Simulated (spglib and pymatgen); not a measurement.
Space group P4/nmm, origin choice 1 (No. 129); a = 3.837 Å, b = 3.837 Å, c = 8.279 Å, α = 90.00°, β = 90.00°, γ = 90.00°

| atom | site | symmetry | x | y | z |
|---|---|---|---|---|---|
| Ca | 2c | 4mm | 0.0000 | 0.5000 | 0.1568 |
| H | 2a | -4m2 | 0.0000 | 0.0000 | 0.0000 |
| Br | 2c | 4mm | 0.5000 | 0.0000 | 0.3192 |

Question: Generate every atomic position in the conventional cell.

Answer: 6 atoms, in fractional coordinates:

```csv
atom,x,y,z
Ca,0.0000,0.5000,0.1568
Ca,0.5000,0.0000,0.8432
H,0.0000,0.0000,0.0000
H,0.5000,0.5000,0.0000
Br,0.0000,0.5000,0.6808
Br,0.5000,0.0000,0.3192
```

Coordinates from mp-24422 of the Materials Project (computed, not measured). By spglib and pymatgen, symprec 0.01 Å.
